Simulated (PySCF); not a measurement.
Isomers of C3H4O. All species are isolated molecules in the gas phase. One relaxed conformer stands for each flexible species; it need not be the lowest. Strings in code marks are SMILES.

Method: B3LYP-D3(BJ)/def2-TZVP // M06-2X/def2-TZVP (PySCF). All candidates: neutral, multiplicity 1. B3LYP has the VWN-RPA correlation part, as in Gaussian. Delta-SCF ions had no search for a lower state. Excitations are Tamm–Dancoff values on a coarser integration grid. The basis has no diffuse functions, so Rydberg states are missing or too high.

The HOMO–LUMO gap is 5.33 eV and the T1 excitation (TDA) is 3.27 eV. The vertical ionisation energy (Delta-SCF) is 9.02 eV.

Q: Identify which member has these values.
(A) `C=C1CO1`
(B) `CC=C=O`
(C) `C=CC=O` (C–C–C–O torsion 180°)
(D) `C1[C@@H]2O[C@H]12`

A: B, `CC=C=O`. The others give `C=C1CO1`: 7.30 eV, 4.65 eV, 9.44 eV; `C=CC=O` (C–C–C–O torsion 180°): 5.26 eV, 3.15 eV, 9.96 eV; `C1[C@@H]2O[C@H]12`: 7.86 eV, 5.53 eV, 9.15 eV
